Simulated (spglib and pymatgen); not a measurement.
Given:

```xyz
32
Lattice="7.3481 0.0000 0.0000 0.0000 8.6110 0.0000 0.0000 0.0000 5.7915" Properties=species:S:1:pos:R:3 pbc="T T T"
Dy     2.6896     2.8484     2.8958
Dy     4.6586     5.7627     2.8958
Dy     6.3636     1.4572     2.8958
Dy     0.9845     7.1539     2.8958
Mn     0.0000     4.3055     1.4523
Mn     0.0000     4.3055     4.3392
Mn     3.6741     0.0000     4.3392
Mn     3.6741     0.0000     1.4523
Fe     0.7871     1.2586     0.0000
Fe     6.5610     7.3524     0.0000
Fe     4.4612     3.0469     0.0000
Fe     2.8869     5.5641     0.0000
O      2.4855     0.4942     2.8958
O      4.8626     8.1168     2.8958
O      6.1596     3.8113     2.8958
O      1.1886     4.7997     2.8958
O      0.0000     0.0000     1.3508
O      0.0000     0.0000     4.4407
O      3.6741     4.3055     4.4407
O      3.6741     4.3055     1.3508
O      0.7779     2.5404     1.5036
O      6.5703     6.0706     4.2879
O      6.5703     6.0706     1.5036
O      0.7779     2.5404     4.2879
O      4.4520     1.7651     4.2879
O      2.8962     6.8459     1.5036
O      2.8962     6.8459     4.2879
O      4.4520     1.7651     1.5036
O      2.5696     0.6085     0.0000
O      4.7785     8.0026     0.0000
O      6.2437     3.6971     0.0000
O      1.1044     4.9140     0.0000
```

Task: Find the space group, the conventional cell and the occupied Wyckoff positions.

Result: Orthorhombic, point group mmm, Pearson symbol oP32; the primitive cell holds 32 atoms. Sites, in one of the equivalent choices of origin:

Space group Pbam (No. 55); a = 7.348 Å, b = 8.611 Å, c = 5.792 Å, α = β = γ = 90.00°

```csv
atom,site,symmetry,x,y,z
Dy,4h,..m,0.3660,0.3308,0.5000
Mn,4f,..2,0.0000,0.5000,0.2508
Fe,4g,..m,0.1071,0.1462,0.0000
O,4h,..m,0.3382,0.0574,0.5000
O,4e,..2,0.0000,0.0000,0.2332
O,8i,1,0.1059,0.2950,0.2596
O,4g,..m,0.3497,0.0707,0.0000
```

Coordinates from mp-1212984 of the Materials Project (computed, not measured). By spglib and pymatgen, symprec 0.01 Å.
